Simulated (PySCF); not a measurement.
Gas-phase reaction: GeH4 + 2 Cl = GeH3Cl + HCl

Computed with PySCF and rigid-rotor harmonic-oscillator thermochemistry at 1 bar. † marks an energy on the PBE0/def2-TZVP geometry and frequencies; other levels use their own. MP2 and CCSD(T) freeze the core. Open shells (unrestricted): Cl (multiplicity 2); the rest are closed-shell singlets. Spin-orbit splitting is ignored; it lowers the true energy and changes the entropy of Cl. B3LYP is the form with VWN-RPA correlation. Ge: all electrons, no relativistic terms. MP2 isn't extrapolated to the basis-set limit. CCSD(T) isn't extrapolated to the basis-set limit.

```
level                ΔH°(298 K), kJ
-------------------  --------------
B3LYP/def2-TZVP†               -457
CCSD(T)/def2-TZVPP†               …
HF/def2-TZVP†                     …
MP2/def2-SVP†                  -446
PBE/def2-SVP                      …
PBE0/def2-QZVP†                -485
PBE0/def2-SVP†                    …
r2SCAN/def2-TZVP†              -485
LDA/def2-TZVP†                 -567
```

**Question.** Some entries are withheld; supply them.

**Answer.** 
- CCSD(T)/def2-TZVPP†, ΔH°(298 K), kJ: -466
- HF/def2-TZVP†, ΔH°(298 K), kJ: -335
- PBE/def2-SVP, ΔH°(298 K), kJ: -484
- PBE0/def2-SVP†, ΔH°(298 K), kJ: -469
